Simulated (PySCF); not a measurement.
Gas-phase reaction: 2 MgClF + 2 F = 2 MgF₂ + Cl₂

Computed with PySCF and rigid-rotor harmonic-oscillator thermochemistry at 1 bar. The comparison is the NASA 1993 polynomial table, which mixes measured and estimated data. S°(298 K) at PBE0/def2-TZVP differs from the NASA 1993 table for MgF₂ (-10 J/mol/K); whether the harmonic model or the table's entry is off was not settled. † marks an energy on the PBE0/def2-TZVP geometry and frequencies. CCSD(T) freezes the core. Open shells (unrestricted): F (multiplicity 2, electronic degeneracy 6); the rest are closed-shell singlets. Spin-orbit splitting is ignored; it lowers the true energy and changes the entropy of F. For Mg the outer core is correlated in a valence basis, which is rough. CCSD(T) isn't extrapolated to the basis-set limit; its ΔH°(298 K) is -405.2 kJ in def2-SVP and -451.5 kJ in def2-TZVPP. The harmonic model lacks anharmonicity and excited electronic states, which grow with temperature; levels with a mode under 35 cm⁻¹ are left out. The table's entry may be an old estimate for MgClF, MgF₂ (not checked at source).

| level | ΔH°(298 K), kJ | minus table | ΔG°(1400 K), kJ |
|---|---|---|---|
| table | -474.3 | - | -304.6 |
| BLYP/def2-TZVP† | -515.4 | -41.1 | -318.2 |
| CCSD(T)/def2-SVP† | -405.2 | 69.1 | -208.0 |
| HF/def2-TZVP† | -169.2 | 305.1 | 28.1 |
| M06-2X/def2-TZVP† | -464.8 | 9.5 | -267.6 |
| PBE/def2-TZVP† | -524.9 | -50.6 | -327.7 |
| PBE0/def2-QZVP† | -465.7 | 8.6 | -268.5 |
| PBE0/def2-SVP† | -433.3 | 41.0 | -236.1 |
| r2SCAN/def2-TZVP† | -463.6 | 10.7 | -266.3 |
| LDA/def2-TZVP† | -646.0 | -171.7 | -448.8 |
| ωB97M-V/def2-TZVP† | -470.6 | 3.7 | -273.4 |
